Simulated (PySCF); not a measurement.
Gas-phase reaction: N₂ + 2 Al₂H₆ = 2 AlH₃.NH₃ + 2 Al

Energies from PySCF, thermal terms from the rigid-rotor harmonic-oscillator model, ideal gas at 1 bar. † marks an energy on the PBE0/def2-TZVP geometry and frequencies; other levels use their own. MP2 and CCSD(T) freeze the core. 6-31G* has spherical d functions here. Open shells (unrestricted): Al (multiplicity 2, electronic degeneracy 6); the rest are closed-shell singlets. Spin-orbit splitting is ignored; it lowers the true energy and changes the entropy of Al. B3LYP is the form with VWN-RPA correlation. Adducts (AlH₃.NH₃) have no counterpoise correction, and HF, PBE, BLYP, B3LYP and PBE0 lack dispersion. Al₂H₆, AlH₃.NH₃: computed as isolated molecules; such fragments, hydroxides, amides, oligomers or adducts are transient or little studied in the gas. MP2 isn't extrapolated to the basis-set limit; its ΔH°(298 K) is 386.2 kJ in def2-SVP and 385.4 kJ in def2-TZVPP. CCSD(T) isn't extrapolated to the basis-set limit; its ΔH°(298 K) is 377.2 kJ in def2-SVP and 373.3 kJ in def2-TZVPP. The harmonic model lacks anharmonicity and excited electronic states, which grow with temperature; levels with a mode under 35 cm⁻¹ are left out.

```tsv
level	ΔE electronic, kJ	ΔH°(298 K), kJ	ΔS°(298 K), J/K	ΔG°(2500 K), kJ
B3LYP/6-31G*	265	335	128	54
CCSD(T)/def2-SVP†	308	377	127	95
CCSD(T)/def2-TZVPP†	305	373	127	91
HF/6-31G*	221	296	132	4
HF/def2-TZVP†	240	308	127	26
M06-2X/def2-TZVP†	301	370	127	87
MP2/def2-SVP†	317	386	127	104
MP2/def2-TZVPP†	317	385	127	103
PBE0/def2-QZVP†	268	337	127	54
PBE0/def2-TZVP	277	346	127	63
```
ΔH° is lowest at HF/6-31G* and highest at MP2/def2-SVP†. No reference value is set beside these.
